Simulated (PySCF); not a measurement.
Gas-phase reaction: GeO2 + 2 GeH2 → GeH4 + 2 GeO

Computed with PySCF and rigid-rotor harmonic-oscillator thermochemistry at 1 bar. † marks an energy on the PBE0/def2-TZVP geometry and frequencies; other levels use their own. CCSD(T) freezes the core. All species are closed-shell singlets. Ge: all electrons, no relativistic terms. GeO2, GeH2: computed as isolated molecules; such fragments, hydroxides, amides, oligomers or adducts are transient or little studied in the gas. CCSD(T) isn't extrapolated to the basis-set limit; its ΔH°(298 K) is -421.1 kJ in def2-SVP and -399.3 kJ in def2-TZVPP. The harmonic model lacks anharmonicity and excited electronic states, which grow with temperature; levels with a mode under 35 cm⁻¹ are left out. Warning, large T1 diagnostic: GeO, GeO2 (CCSD(T)/def2-SVP†).

ΔH° and ΔS° at 298 K: CCSD(T)/def2-SVP† -421 kJ, -20 J/K; HF/def2-TZVP† -368 kJ, -20 J/K; M06-2X/def2-TZVP† -365 kJ, -20 J/K; PBE/def2-SVP -393 kJ, -22 J/K.

Q: With the heat capacities included, give log10 K (1 bar) at 1000, 1200, 1400, 1600, 2500 K from CCSD(T)/def2-SVP†, HF/def2-TZVP†, M06-2X/def2-TZVP†, PBE/def2-SVP.

A: 
| T (K) | CCSD(T)/def2-SVP† | HF/def2-TZVP† | M06-2X/def2-TZVP† | PBE/def2-SVP |
|---|---|---|---|---|
| 1000 | 20.7 | 18.0 | 17.8 | 19.2 |
| 1200 | 17.1 | 14.7 | 14.6 | 15.8 |
| 1400 | 14.4 | 12.4 | 12.3 | 13.3 |
| 1600 | 12.4 | 10.7 | 10.6 | 11.4 |
| 2500 | 7.5 | 6.3 | 6.3 | 6.8 |
